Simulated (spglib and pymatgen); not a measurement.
## TaAlCu: a form to analyse

```yaml
crystal:
  lattice:
    - [8.02905, 0.00000, 0.00000]
    - [0.00000, 2.51501, 4.25960]
    - [0.00000, -2.51501, 4.25960]
  atoms:
    - { symbol: Ta, position: [0.18875, 0.66469, 0.66469] }
    - { symbol: Ta, position: [0.81125, 0.66469, 0.66469] }
    - { symbol: Ta, position: [0.31649, 0.33736, 0.33736] }
    - { symbol: Ta, position: [0.68351, 0.33736, 0.33736] }
    - { symbol: Al, position: [0.26260, 0.00546, 0.00546] }
    - { symbol: Al, position: [0.73740, 0.00546, 0.00546] }
    - { symbol: Al, position: [0.00000, 0.64925, 0.16535] }
    - { symbol: Al, position: [0.00000, 0.16535, 0.64925] }
    - { symbol: Cu, position: [0.00000, 0.16248, 0.16248] }
    - { symbol: Cu, position: [0.50000, 0.34929, 0.82887] }
    - { symbol: Cu, position: [0.50000, 0.82887, 0.34929] }
    - { symbol: Cu, position: [0.50000, 0.82973, 0.82973] }
```

Question: Give it as an XYZ file.

Answer: 
```xyz
12
Lattice="8.0290 0.0000 0.0000 0.0000 2.5150 4.2596 0.0000 -2.5150 4.2596" Properties=species:S:1:pos:R:3 pbc="T T T"
Ta     1.5155     0.0000     5.6626
Ta     6.5136     0.0000     5.6626
Ta     2.5411     0.0000     2.8740
Ta     5.4879     0.0000     2.8740
Al     2.1084     0.0000     0.0465
Al     5.9206     0.0000     0.0465
Al     0.0000     1.2170     3.4699
Al     0.0000    -1.2170     3.4699
Cu     0.0000     0.0000     1.3842
Cu     4.0145    -1.2061     5.0185
Cu     4.0145     1.2061     5.0185
Cu     4.0145     0.0000     7.0686
```

Structure: Materials Project mp-1218096, relaxed with DFT. Worked out with spglib and pymatgen to 0.01 Å.
